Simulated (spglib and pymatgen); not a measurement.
```
TlSbS2
1.0
    6.35093     0.00000     0.00000
    0.13500     6.47568     0.00000
    2.49065     2.80830     5.94389
Tl Sb S
2 2 4
Cartesian
  7.46451   6.06468   4.42036
  1.51207   3.21931   1.52354
  4.48174   2.66474   4.46446
  4.49484   6.61925   1.47944
  6.94913   2.81468   4.69752
  2.02745   6.46931   1.24638
  4.27269   6.71989   4.33922
  4.70390   2.56410   1.60467
```

**Question.** Give the reciprocal lattice vectors (with 2π) and the volume of the Brillouin zone.

**Answer.** rows in 1/Å:
```
 0.9893  -0.0206  -0.4048
 0.0000   0.9703  -0.4584
 0.0000   0.0000   1.0571
```

Zone volume 1.015 Å⁻³.

**Question.** How many irreducible k-points remain of a Γ-centred 6×6×6 mesh, with time reversal?

**Answer.** 112 of 216.

The structure is the DFT-relaxed one (GGA, GGA+U or r2SCAN) of Materials Project entry mp-676540. (spglib and pymatgen; tolerance 0.01 Å.)
